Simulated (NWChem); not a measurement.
Molecule: CH4BF2N; SMILES NB(F)CF

```xyz
9

N      1.3683     0.6296    -0.0004
B     -0.0194     0.5721    -0.0004
F     -0.7538     1.6954     0.0006
C     -0.7703    -0.8206    -0.0018
F      0.1314    -1.8707     0.0010
H      1.9126    -0.2230    -0.0008
H      1.8991     1.4899     0.0005
H     -1.4251    -0.9117    -0.8884
H     -1.4303    -0.9112     0.8809
```
Atoms are numbered in this order, from 1.

Program: NWChem. All runs use the structure optimised with PBE0/def2-SVP. GIAO values for the isolated, static molecule; σ is the absolute isotropic shielding, δ = σ(reference) − σ with the isolated reference molecule computed at the same levels (11B: boron trifluoride, 13C: tetramethylsilane, 19F: trichlorofluoromethane, 1H: tetramethylsilane, 15N: ammonia).

For level PBE0/pcSseg-1:

- δ N1 (ppm): 80.8
- δ B2 (ppm): 20.8
- δ F3 (ppm): -123.6
- δ F5 (ppm): -297.8
- δ H6 (ppm): 3.69

Q: Estimate the same quantities for level KT2/pcSseg-1.

A: 
| Quantity | Value |
|---|---|
| δ N1 (ppm) | 79.0 |
| δ B2 (ppm) | 19.0 |
| δ F3 (ppm) | -152.8 |
| δ F5 (ppm) | -324.8 |
| δ H6 (ppm) | 3.57 |
